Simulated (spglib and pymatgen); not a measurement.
# Ca(PRh)2: a form to analyse

Space group I4/mmm (No. 139); a = 4.0156 Å, b = 4.0156 Å, c = 9.6674 Å, α = 90.00°, β = 90.00°, γ = 90.00°

| atom | site | symmetry | x | y | z |
|---|---|---|---|---|---|
| Ca | 2a | 4/mmm | 0.0000 | 0.0000 | 0.0000 |
| P | 4e | 4mm | 0.0000 | 0.0000 | 0.3845 |
| Rh | 4d | -4m2 | 0.0000 | 0.5000 | 0.2500 |

Problem. Which lines does a powder of this crystal give with Cu Kα radiation (λ = 1.54184 Å)?

Solution. Simulated powder pattern, Cu Kα, λ = 1.54184 Å (kinematic, ideal powder, no thermal factors, no anomalous dispersion; the 30 strongest lines at most, above 1 %, up to 2θ = 90°):

| 2θ (°) | I/Imax (%) | hkl |
|---|---|---|
| 18.35 | 55 | (002) |
| 31.51 | 13 | (110) |
| 35.73 | 9.3 | (103) |
| 36.71 | 100 | (112) |
| 37.20 | 13 | (004) |
| 45.16 | 39 | (200) |
| 49.14 | 17 | (202) |
| 49.53 | 31 | (114) |
| 52.53 | 4.3 | (105) |
| 57.17 | 3.6 | (006) |
| 58.87 | 3.8 | (213) |
| 59.89 | 12 | (204) |
| 65.78 | 12 | (220) |
| 66.75 | 13 | (116) |
| 68.94 | 5.9 | (222) |
| 71.73 | 3.2 | (215) |
| 74.76 | 2.1 | (310) |
| 75.68 | 6.2 | (206) |
| 77.76 | 20 | (312) |
| 78.07 | 5.5 | (224) |
| 79.28 | 3.4 | (008) |
| 86.60 | 13 | (314) |
| 87.79 | 1.6 | (118) |

Structure: Materials Project mp-8580, relaxed with DFT. By spglib and pymatgen, symprec 0.01 Å.
